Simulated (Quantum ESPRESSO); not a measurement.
Rb2LiBiCl6, space group I4/mmm (No. 139):

```yaml
crystal:
  lattice:
    - [0.00000, 5.36721, 5.20779]
    - [5.36721, 0.00000, 5.20779]
    - [5.36721, 5.36721, 0.00000]
  atoms:
    - { symbol: Rb, position: [0.75000, 0.75000, 0.75000] }
    - { symbol: Rb, position: [0.25000, 0.25000, 0.25000] }
    - { symbol: Li, position: [0.50000, 0.50000, 0.50000] }
    - { symbol: Bi, position: [0.00000, 0.00000, 0.00000] }
    - { symbol: Cl, position: [0.74646, 0.25354, 0.25354] }
    - { symbol: Cl, position: [0.25354, 0.74646, 0.74646] }
    - { symbol: Cl, position: [0.25354, 0.74646, 0.25354] }
    - { symbol: Cl, position: [0.74646, 0.25354, 0.74646] }
    - { symbol: Cl, position: [0.25981, 0.25981, 0.74019] }
    - { symbol: Cl, position: [0.74019, 0.74019, 0.25981] }
```
The cell was made here from a computed Materials Project entry: strained by -2 % along the cube axis and by +1 % across it, atoms relaxed (PBE without dispersion, pw.x of a modified build of Quantum ESPRESSO, symmetry kept). The parent is Rb2LiBiCl6 in Fm-3m; whether this form has been observed was not checked. Stability against distortions was not tested.

```json
[
 {"site": "Rb", "Wyckoff letter": "d", "site symmetry": "-4m2"},
 {"site": "Li", "Wyckoff letter": "b", "site symmetry": "4/mmm"},
 {"site": "Bi", "Wyckoff letter": "a", "site symmetry": "4/mmm"},
 {"site": "Cl1", "Wyckoff letter": "h", "site symmetry": "m2m"},
 {"site": "Cl2", "Wyckoff letter": "e", "site symmetry": "4mm"}
]
```

Cores are frozen. Against all-electron runs on small test molecules, this scheme's |Vzz| missed by −3 to −9 % on Cl. Bi had no test against all-electron runs. Spin–orbit coupling is left out, a limit on Bi.

Task: Where does symmetry force the field gradient to vanish or to be axial, and what does PBE PAW (JTH datasets; density from pw.x of Quantum ESPRESSO, gradients reconstructed from it by a script) give?

Result: 
```json
[
 {"site": "Rb", "by symmetry": "axial, η = 0 (an axis of order 3 or more)", "Vzz (a.u.)": "under 0.02", "η_Q": "–"},
 {"site": "Li", "by symmetry": "axial, η = 0 (an axis of order 3 or more)", "Vzz (a.u.)": "under 0.02", "η_Q": "–"},
 {"site": "Bi", "by symmetry": "axial, η = 0 (an axis of order 3 or more)", "Vzz (a.u.)": "0.052", "η_Q": "0.00"},
 {"site": "Cl1", "by symmetry": "η is free", "Vzz (a.u.)": "1.037", "η_Q": "0.05"},
 {"site": "Cl2", "by symmetry": "axial, η = 0 (an axis of order 3 or more)", "Vzz (a.u.)": "1.061", "η_Q": "0.00"}
]
```
